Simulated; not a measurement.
CdSe in Pm-3m

Space group Pm-3m (No. 221); a = b = c = 3.556 Å, α = β = γ = 90.00°

```tsv
atom	site	symmetry	x	y	z
Cd	1a	m-3m	0.0000	0.0000	0.0000
Se	1b	m-3m	0.5000	0.5000	0.5000
```

### Question
Decompose the zone-centre vibrations into irreducible representations and say which are IR or Raman active.

### Answer
Point group m-3m, 2 atoms in the primitive cell, 6 modes. Γ = 2T1u. Acoustic: T1u. IR active: T1u. Raman active: none. Silent: none. (Labels as in phonopy's character tables, standard setting.)

Cell and atoms are relaxed ones (PBE, not spin-polarised, no dispersion term). The cell is a decorated prototype, which may or may not be a known phase. Worked out with spglib and pymatgen to 0.01 Å.
